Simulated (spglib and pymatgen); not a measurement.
**CrPbO4: one structure**

Space group P2₁/c (No. 14); a = 6.807 Å, b = 7.433 Å, c = 8.717 Å, α = 90.00°, β = 127.15°, γ = 90.00°

```csv
atom,site,symmetry,x,y,z
Cr,4e,1,0.3195,0.3355,0.2007
Pb,4e,1,0.1789,0.8580,0.2798
O,4e,1,0.6019,0.2881,0.3876
O,4e,1,0.3456,0.4011,0.0317
O,4e,1,0.1929,0.4921,0.2494
O,4e,1,0.1408,0.1555,0.1248
```

Question: With the formal charges Cr +6, Pb +2, O -2, give the electrostatic site potentials and the Ewald energy per formula unit.

Answer: Ewald energy -320.26 eV per CrPbO4 (-30901 kJ/mol). Potentials: Cr (4e) -62.53 V, Pb (4e) -21.70 V, O (4e at 0.602, 0.288, 0.388) 27.74 V, O (4e at 0.346, 0.401, 0.032) 28.13 V, O (4e at 0.193, 0.492, 0.249) 28.17 V, O (4e at 0.141, 0.155, 0.125) 26.92 V (zero of potential: the cell average). This is the point-charge term alone, without repulsion, polarisation or covalency.

The structure is the DFT-relaxed one (GGA, GGA+U or r2SCAN) of Materials Project entry mp-19146. Worked out with spglib and pymatgen to 0.01 Å.
